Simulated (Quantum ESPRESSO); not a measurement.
K2LiScF6, space group Fm-3m (No. 225):

```
CELL_PARAMETERS angstrom
      0.00000     4.14481     4.14481
      4.14481     0.00000     4.14481
      4.14481     4.14481     0.00000
ATOMIC_POSITIONS crystal
  K  0.25000 0.25000 0.25000
  K  0.75000 0.75000 0.75000
  Li 0.50000 0.50000 0.50000
  Sc 0.00000 0.00000 0.00000
  F  0.24559 0.24559 0.75441
  F  0.75441 0.75441 0.24559
  F  0.75441 0.24559 0.24559
  F  0.24559 0.75441 0.75441
  F  0.24559 0.75441 0.24559
  F  0.75441 0.24559 0.75441
```
The geometry is a computed Materials Project entry, not a measured one. It is K2LiScF6 in Fm-3m; whether this form has been observed was not checked. Stability against distortions was not tested. The run has no spin polarisation.

```
site  Wyckoff letter  site symmetry
----  --------------  -------------
K                  c           -43m
Li                 b           m-3m
Sc                 a           m-3m
F                  e            4mm
```

Cores are frozen. Against all-electron runs on small test molecules, this scheme's |Vzz| missed by −6 to +4 % (−29 % in KF) on F.

Q: Where does symmetry force the field gradient to vanish or to be axial, and what does PBE PAW (JTH datasets; density from pw.x of a modified build of Quantum ESPRESSO, gradients reconstructed from it by a script) give?

A: 
```csv
site,by symmetry,Vzz (a.u.),η_Q
K,vanishes (cubic site),0,–
Li,vanishes (cubic site),0,–
Sc,vanishes (cubic site),0,–
F,"axial, η = 0 (an axis of order 3 or more)",0.301,0.00
```
